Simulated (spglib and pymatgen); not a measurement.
Bi3(AsO5)2: triclinic, a = 7.0529 Å, b = 7.3689 Å, c = 9.5578 Å, α = 110.37°, β = 106.79°, γ = 91.91°.

Question: Compute d for (2 -1 -1) and (010) and their interplanar angle.

Answer: d(2 -1 -1) = 3.128 Å, d(010) = 6.831 Å, angle between normals 117.1°; both lie in the zone [102].

Question: Give the spacings of the planes (113) and (1 -1 0) and the angle between them.

Answer: d(113) = 2.008 Å, d(1 -1 0) = 5.176 Å, angle between normals 90.8°; both lie in the zone [3 3 -2].

Question: Give the spacings of the planes (012) and (1 -1 1) and the angle between them.

Answer: d(012) = 3.119 Å, d(1 -1 1) = 4.489 Å, angle between normals 78.3°; both lie in the zone [3 2 -1].

Structure: Materials Project mp-1192903, relaxed with DFT. Worked out with spglib and pymatgen to 0.01 Å.
